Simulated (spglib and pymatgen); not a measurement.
Space group P6₃ (No. 173); a = b = 10.2967 Å, c = 5.8672 Å, α = β = 90.00°, γ = 120.00°

```json
[
 {"atom": "Na", "site": "2a", "symmetry": "3..", "x": "0.0000", "y": "0.0000", "z": "0.4796"},
 {"atom": "Nd", "site": "6c", "symmetry": "1", "x": "0.1302", "y": "0.3609", "z": "0.2513"},
 {"atom": "Ge", "site": "2b", "symmetry": "3..", "x": "0.6667", "y": "0.3333", "z": "0.3341"},
 {"atom": "S", "site": "2b", "symmetry": "3..", "x": "0.3333", "y": "0.6667", "z": "0.4577"},
 {"atom": "S", "site": "6c", "symmetry": "1", "x": "0.2590", "y": "0.1647", "z": "0.2264"},
 {"atom": "S", "site": "6c", "symmetry": "1", "x": "0.5202", "y": "0.1055", "z": "0.4895"}
]
```

List the spots of the zero-order Laue zone for the beam along [112].

one of each Friedel pair, out to 0.56 1/Å (kinematic intensities, thin crystal, no double diffraction; above 0.5 % of the strongest):

```tsv
hkl	g (1/Å)	d (Å)	I (%)
1 -1 0	0.112	8.917	1.0
2 -2 0	0.224	4.459	63
1 1 -1	0.258	3.870	33
2 0 -1	0.282	3.550	100
0 2 -1	0.282	3.550	100
3 -1 -1	0.342	2.922	32
1 -3 1	0.342	2.922	26
4 -2 -1	0.424	2.357	5.8
2 -4 1	0.424	2.357	5.8
4 -4 0	0.449	2.229	43
2 2 -2	0.517	1.935	45
5 -3 -1	0.518	1.932	25
3 -5 1	0.518	1.932	14
3 1 -2	0.529	1.891	47
1 3 -2	0.529	1.891	19
5 -5 0	0.561	1.783	4.0
```

Structure: Materials Project mp-1190540, relaxed with DFT. Worked out with spglib and pymatgen to 0.01 Å.
